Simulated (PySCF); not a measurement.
Gas-phase reaction: SiCl2F2 + 2 O + 2 H ⇌ SiF2(OH)2 + Cl2

Computed with PySCF and rigid-rotor harmonic-oscillator thermochemistry at 1 bar. † marks an energy on the PBE0/def2-TZVP geometry and frequencies. CCSD(T) freezes the core. Open shells (unrestricted): O (multiplicity 3), H (multiplicity 2); the rest are closed-shell singlets. Spin-orbit splitting is ignored; it lowers the true energy and changes the entropy of O. SiF2(OH)2: computed as isolated molecules; such fragments, hydroxides, amides, oligomers or adducts are transient or little studied in the gas. CCSD(T) isn't extrapolated to the basis-set limit.

CCSD(T)/def2-SVP† gives ΔH°(298 K) = -1118 kJ.

Question: What do PBE/def2-TZVP†, BLYP/def2-TZVP†, LDA/def2-TZVP† give?

Answer: PBE/def2-TZVP†: -1297 kJ; BLYP/def2-TZVP†: -1282 kJ; LDA/def2-TZVP†: -1536 kJ. For scale, ΔH°(298 K) is -1118 kJ at this level, -1262 kJ at ωB97M-V/def2-TZVP†, and runs from -2139 to -654 kJ over the 20 levels computed.
